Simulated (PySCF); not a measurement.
Gas-phase reaction: 2 H2SiO + 2 F + H ⇌ SiF2(OH)2 + SiH3

Energies from PySCF (xtb for GFN2), thermal terms from the rigid-rotor harmonic-oscillator model, ideal gas at 1 bar. † marks an energy on the PBE0/def2-TZVP geometry and frequencies; other levels use their own. 6-31G* has spherical d functions here. Open shells (unrestricted): F (multiplicity 2), H (multiplicity 2), SiH3 (multiplicity 2); the rest are closed-shell singlets. GFN2 has no spin-polarisation term. Spin-orbit splitting is ignored; it lowers the true energy and changes the entropy of F. H2SiO, SiF2(OH)2: computed as isolated molecules; such fragments, hydroxides, amides, oligomers or adducts are transient or little studied in the gas.

BLYP/def2-TZVP† gives ΔH°(298 K) = -1374 kJ.

Question: What do GFN2-xTB, HF/6-31G*, ωB97M-V/def2-TZVP† give?

Answer: GFN2-xTB: -981 kJ; HF/6-31G*: -1198 kJ; ωB97M-V/def2-TZVP†: -1443 kJ. For scale, ΔH°(298 K) is -1374 kJ at this level, -1443 kJ at ωB97M-V/def2-TZVP†, and runs from -1639 to -981 kJ over the 20 levels computed.
